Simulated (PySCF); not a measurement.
Gas-phase reaction: 3 CH2CHF + C2H4 ⇌ CH3CF3 + 2 C3H5 (allyl)

Computed with PySCF and rigid-rotor harmonic-oscillator thermochemistry at 1 bar. † marks an energy on the PBE0/def2-TZVP geometry and frequencies. CCSD(T) freezes the core. Open shells (unrestricted): C3H5 (allyl) (multiplicity 2); the rest are closed-shell singlets. CCSD(T) isn't extrapolated to the basis-set limit. Warning, spin contamination: C3H5 (allyl) (CCSD(T)/def2-TZVPP†).

PBE/def2-TZVP† gives ΔH°(298 K) = -50 kJ.

What do ωB97X-V/def2-TZVP†, CCSD(T)/def2-TZVPP†, PBE0/def2-QZVP† give?

ωB97X-V/def2-TZVP†: -67 kJ; CCSD(T)/def2-TZVPP†: -44 kJ; PBE0/def2-QZVP†: -79 kJ. For scale, ΔH°(298 K) is -50 kJ at this level, -50 kJ at ωB97M-V/def2-TZVP†, and runs from -218 to 35 kJ over the 20 levels computed.
